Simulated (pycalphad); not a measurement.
An equivalent pycalphad script:

```python
from pycalphad import Database, equilibrium, calculate, variables as v
import numpy as np
db = Database('COST507.tdb')
comps = ['TI', 'TA', 'VA']
phases = ['BCC_A2', 'HCP_A3', 'LIQUID']
eq = equilibrium(db, comps, phases, {v.X('TA'): 0.0041, v.T: np.arange(2850, 499, -50), v.P: 101325, v.N: 1}, output=['HM', 'SM'])
```

Source of the numbers: pycalphad with the COST 507 light-alloy database (1999); pressure 1 atm. The database dates from 1999; later assessments differ in places, in temperatures and in the compounds included. Phase fractions are per mole of atoms. Diffusion is slow at the low end, where real alloys seldom reach equilibrium.

Results at three of the temperatures:

```
T = 2000.00 K, P = 101325 Pa, N = 1 mol of atoms
G = -126514 J/mol, H = 72754 J/mol, S = 99.63 J/(mol K)  (SER reference)
chemical potentials (J/mol): Ti -126173, Ta -209405
phase             fraction      x(Ti)      x(Ta)
LIQUID              1.0000     0.9959     0.0041
```

```
T = 1050.00 K, P = 101325 Pa, N = 1 mol of atoms
G = -48276 J/mol, H = 22377 J/mol, S = 67.29 J/(mol K)  (SER reference)
chemical potentials (J/mol): Ti -48131, Ta -83471
phase             fraction      x(Ti)      x(Ta)
HCP_A3              1.0000     0.9959     0.0041
```

```
T = 850.00 K, P = 101325 Pa, N = 1 mol of atoms
G = -35484 J/mol, H = 15905 J/mol, S = 60.46 J/(mol K)  (SER reference)
chemical potentials (J/mol): Ti -35381, Ta -60411
phase             fraction      x(Ti)      x(Ta)
HCP_A3              1.0000     0.9959     0.0041
```

Changes of the phase set, refined by bisection:

```
T (°C)     phases above     phases below
------  ---------------  ---------------
1673.2           LIQUID  BCC_A2 + LIQUID
1671.2  BCC_A2 + LIQUID           BCC_A2
875.3            BCC_A2  BCC_A2 + HCP_A3
865.2   BCC_A2 + HCP_A3           HCP_A3
```

BCC_A2 is bcc; HCP_A3 is hcp.
